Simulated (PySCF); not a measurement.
Gas-phase reaction: CH2CO (ketene) + 4 CH3 → HCHO (formaldehyde) + CH3C(CH3)2CH3

Computed with PySCF (xtb for GFN2) and rigid-rotor harmonic-oscillator thermochemistry at 1 bar. 'Table' is the NASA 1993 thermochemical table (part measured, part estimated). † marks an energy on the PBE0/def2-TZVP geometry and frequencies; other levels use their own. MP2 freezes the core. Open shells (unrestricted): CH3 (multiplicity 2); the rest are closed-shell singlets. GFN2 has no spin-polarisation term. B3LYP is the form with VWN-RPA correlation. MP2 isn't extrapolated to the basis-set limit; its ΔH°(298 K) is -842.7 kJ in def2-SVP and -834.9 kJ in def2-TZVPP. The harmonic model lacks anharmonicity and excited electronic states, which grow with temperature; levels with a mode under 35 cm⁻¹ are left out. Internal rotation in CH3C(CH3)2CH3 is treated as a harmonic vibration of one conformer, which makes the entropy rough. The table's entry may be an old estimate for CH2CO (ketene), CH3C(CH3)2CH3 (not checked at source).

```
level             ΔH°(298 K), kJ  minus table  ΔG°(800 K), kJ
----------------  --------------  -----------  --------------
table                     -815.5            -          -412.9
B3LYP/def2-TZVP†          -717.1         98.4          -311.0
GFN2-xTB                 -1087.5       -272.0          -682.0
MP2/def2-SVP†             -842.7        -27.2          -436.6
PBE/def2-SVP              -820.4         -4.9          -410.5
PBE/def2-TZVP†            -772.1         43.4          -365.9
```
